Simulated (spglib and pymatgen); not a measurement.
A powder of Li$_{2}$SiF$_{6}$ is trigonal.

Simulated powder pattern, Ag Kα, λ = 0.560885 Å (kinematic, ideal powder, no thermal factors, no anomalous dispersion; the 18 strongest lines at most, above 1 %, up to 2θ = 30°):

```json
[
 {"2θ (°)": "7.19", "I/Imax (%)": "5.0"},
 {"2θ (°)": "7.91", "I/Imax (%)": "62"},
 {"2θ (°)": "8.52", "I/Imax (%)": "52"},
 {"2θ (°)": "10.70", "I/Imax (%)": "6.3"},
 {"2θ (°)": "11.64", "I/Imax (%)": "14"},
 {"2θ (°)": "14.09", "I/Imax (%)": "6.8"},
 {"2θ (°)": "14.41", "I/Imax (%)": "11"},
 {"2θ (°)": "15.51", "I/Imax (%)": "100"},
 {"2θ (°)": "19.95", "I/Imax (%)": "40"},
 {"2θ (°)": "21.28", "I/Imax (%)": "6.6"},
 {"2θ (°)": "21.49", "I/Imax (%)": "9.4"},
 {"2θ (°)": "22.26", "I/Imax (%)": "9.8"},
 {"2θ (°)": "23.89", "I/Imax (%)": "22"},
 {"2θ (°)": "24.90", "I/Imax (%)": "7.9"},
 {"2θ (°)": "25.59", "I/Imax (%)": "6.3"},
 {"2θ (°)": "25.75", "I/Imax (%)": "9.7"},
 {"2θ (°)": "28.61", "I/Imax (%)": "5.7"},
 {"2θ (°)": "28.81", "I/Imax (%)": "4.8"}
]
```

Question: Assign Miller indices and find the cell.

Answer: Centring P, a = b = 8.1290 Å, c = 4.4730 Å, α = β = 90.00°, γ = 120.00°. Lines: 7.19° (0001), 7.91° (1 1 -2 0), 8.52° (0 1 -1 1)+(1 0 -1 1), 10.70° (1 1 -2 1), 11.64° (2 0 -2 1)+(0 2 -2 1), 14.09° (1 2 -3 1)+(2 1 -3 1), 14.41° (0002), 15.51° (3 0 -3 1)+(0 3 -3 1), 19.95° (3 0 -3 2)+(0 3 -3 2), 21.28° (2 3 -5 1)+(3 2 -5 1), 21.49° (2 2 -4 2), 22.26° (4 1 -5 1)+(1 4 -5 1), 23.89° (3 3 -6 0), 24.90° (1 2 -3 3)+(2 1 -3 3), 25.59° (4 1 -5 2)+(1 4 -5 2), 25.75° (0 3 -3 3)+(3 0 -3 3), 28.61° (0 6 -6 1)+(6 0 -6 1), 28.81° (5 2 -7 0). The structure behind the pattern has space group P321 (No. 150); the lines alone need not fix it.

Structure: Materials Project mp-1193269, relaxed with DFT. Analysis: spglib and pymatgen, 0.01 Å.
